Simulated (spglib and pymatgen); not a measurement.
An unreduced description of a crystal follows.

```cif
data_NaNb6O16
_chemical_formula_sum 'Na1 Nb6 O16'
_space_group_name_H-M_alt 'P 1'
_space_group_IT_number 1
_cell_length_a 9.19207
_cell_length_b 11.23653
_cell_length_c 3.93147
_cell_angle_alpha 110.480
_cell_angle_beta 90.000
_cell_angle_gamma 57.562
loop_
_space_group_symop_operation_xyz
  'x, y, z'
loop_
_atom_site_label
_atom_site_type_symbol
_atom_site_fract_x
_atom_site_fract_y
_atom_site_fract_z
_atom_site_occupancy
Na1 Na 0.53050 0.03392 0.52070 1
Nb1 Nb 0.35210 0.43712 0.42390 1
Nb2 Nb 0.14670 0.22582 0.21260 1
Nb3 Nb 0.35210 0.80912 0.79590 1
Nb4 Nb 0.84630 0.05592 0.04270 1
Nb5 Nb 0.84630 0.69612 0.68290 1
Nb6 Nb 0.71810 0.44012 0.42690 1
O1 O 0.94410 0.44952 0.43630 1
O2 O 0.94410 0.20472 0.19150 1
O3 O 0.71870 0.43982 0.92660 1
O4 O 0.34530 0.99442 0.98120 1
O5 O 0.63210 0.67792 0.66470 1
O6 O 0.17150 0.21342 0.70020 1
O7 O 0.75710 0.92062 0.90740 1
O8 O 0.09390 0.60312 0.58990 1
O9 O 0.34470 0.44922 0.93600 1
O10 O 0.81370 0.06942 0.55620 1
O11 O 0.09390 0.90132 0.88810 1
O12 O 0.34470 0.80442 0.29120 1
O13 O 0.44370 0.57732 0.56410 1
O14 O 0.81370 0.71522 0.20200 1
O15 O 0.34530 0.25862 0.24540 1
O16 O 0.63210 0.28832 0.27510 1
```

Reduce this cell to its standard setting and name the space group.

Orthorhombic, point group mm2, Pearson symbol oS46; the primitive cell holds 23 atoms. Sites, in one of the equivalent choices of origin:

Space group Amm2 (No. 38); a = 3.9315 Å, b = 10.5263 Å, c = 15.0723 Å, α = β = γ = 90.00°

```tsv
atom	site	symmetry	x	y	z
Na	2b	mm2	0.5000	0.5000	0.9032
Nb	2a	mm2	0.0000	0.0000	0.9970
Nb	2a	mm2	0.0000	0.0000	0.2113
Nb	4d	m..	0.0000	0.3201	0.0611
Nb	4d	m..	0.0000	0.3140	0.3140
O	2b	mm2	0.5000	0.5000	0.4973
O	2b	mm2	0.5000	0.5000	0.7237
O	4e	m..	0.5000	0.3229	0.0448
O	4e	m..	0.5000	0.3224	0.3103
O	4d	m..	0.0000	0.1224	0.1100
O	4d	m..	0.0000	0.1321	0.3106
O	4d	m..	0.0000	0.3052	0.4540
O	4d	m..	0.0000	0.3509	0.1849
O	2a	mm2	0.0000	0.0000	0.8598
O	2a	mm2	0.0000	0.0000	0.5165
```

Coordinates from mp-729139 of the Materials Project (computed, not measured). (spglib and pymatgen; tolerance 0.01 Å.)
